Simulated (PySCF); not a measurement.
Gas-phase reaction: 2 In(CH₃)₂NH₂ = 2 InH₃ + C₂H₄ + 2 CN + 3 H₂

Computed with PySCF and rigid-rotor harmonic-oscillator thermochemistry at 1 bar. † marks an energy on the PBE0/def2-TZVP geometry and frequencies. Open shells (unrestricted): CN (multiplicity 2); the rest are closed-shell singlets. B3LYP is the form with VWN-RPA correlation. In: scalar-relativistic def2 core potential, no spin-orbit coupling. Methyl groups turn as free rotors in In(CH₃)₂NH₂. In(CH₃)₂NH₂, InH₃: computed as isolated molecules; such fragments, hydroxides, amides, oligomers or adducts are transient or little studied in the gas. The harmonic model lacks anharmonicity and excited electronic states, which grow with temperature; levels with a mode under 35 cm⁻¹ are left out. Soft modes under 120 cm⁻¹ make the harmonic entropy rough for In(CH₃)₂NH₂.

| level | ΔE electronic, kJ | ΔH°(298 K), kJ | ΔS°(298 K), J/K | ΔG°(1200 K), kJ |
|---|---|---|---|---|
| B3LYP/def2-TZVP† | 1307 | 1163 | 717 | 287 |
| BLYP/def2-TZVP† | 1212 | 1068 | 717 | 191 |
| PBE/def2-TZVP† | 1362 | 1219 | 717 | 342 |
| r2SCAN/def2-TZVP† | 1378 | 1234 | 717 | 358 |
| LDA/def2-TZVP† | 1607 | 1463 | 717 | 587 |
ΔH° is lowest at BLYP/def2-TZVP† and highest at LDA/def2-TZVP†. No reference value is set beside these.
